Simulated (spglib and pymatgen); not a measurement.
## BaEuFe2O5 in P4/mmm

Space group P4/mmm (No. 123); a = b = 3.986 Å, c = 7.740 Å, α = β = γ = 90.00°

```csv
atom,site,symmetry,x,y,z
Ba,1a,4/mmm,0.0000,0.0000,0.0000
Eu,1b,4/mmm,0.0000,0.0000,0.5000
Fe,2h,4mm,0.5000,0.5000,0.2571
O,4i,2mm.,0.0000,0.5000,0.2993
O,1c,4/mmm,0.5000,0.5000,0.0000
```

### Question
Decompose the zone-centre vibrations into irreducible representations and say which are IR or Raman active.

### Answer
Point group 4/mmm, 9 atoms in the primitive cell, 27 modes. Γ = 2A1g + B1g + 3Eg + 5A2u + B2u + 6Eu. Acoustic: A2u + Eu. IR active: 4A2u + 5Eu. Raman active: 2A1g + B1g + 3Eg. Silent: B2u. (Labels as in phonopy's character tables, standard setting.)

The structure is the DFT-relaxed one (GGA, GGA+U or r2SCAN) of Materials Project entry mp-656144. Worked out with spglib and pymatgen to 0.01 Å.
